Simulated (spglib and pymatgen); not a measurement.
Space group I4/mmm (No. 139); a = 8.895 Å, b = 8.895 Å, c = 5.171 Å, α = 90.00°, β = 90.00°, γ = 90.00°

```tsv
atom	site	symmetry	x	y	z
Ce	2a	4/mmm	0.0000	0.0000	0.0000
Mn	8f	..2/m	0.2500	0.2500	0.2500
Al	8i	m2m.	0.0000	0.3436	0.0000
Al	8j	m2m.	0.0000	0.2268	0.5000
```

Question: Decompose the zone-centre vibrations into irreducible representations and say which are IR or Raman active.

Answer: Point group 4/mmm, 13 atoms in the primitive cell, 39 modes. Γ = 2A1g + 2A2g + 2B1g + 2B2g + 2Eg + A1u + 5A2u + 2B1u + 3B2u + 8Eu. Acoustic: A2u + Eu. IR active: 4A2u + 7Eu. Raman active: 2A1g + 2B1g + 2B2g + 2Eg. Silent: 2A2g + A1u + 2B1u + 3B2u. (Labels as in phonopy's character tables, standard setting.)

Question: State what symmetry allows for the dielectric, piezoelectric and elastic tensors.

Answer: 
```
Property                                                                               Result
------------------------  -------------------------------------------------------------------
Point group                                                                             4/mmm
Centre of inversion                                                                       yes
Chiral (Sohncke) group                                                                     no
Spontaneous polarisation                                                            forbidden
Dielectric tensor                                       2 independent; non-zero ε11, ε22, ε33
Piezoelectric tensor                                                                 all zero
Elastic tensor            6 independent; non-zero C11, C12, C13, C22, C23, C33, C44, C55, C66
```

(Cartesian frame: a along x, b in the xy plane; Voigt indices.)

Structure: Materials Project mp-16487, relaxed with DFT. Worked out with spglib and pymatgen to 0.01 Å.
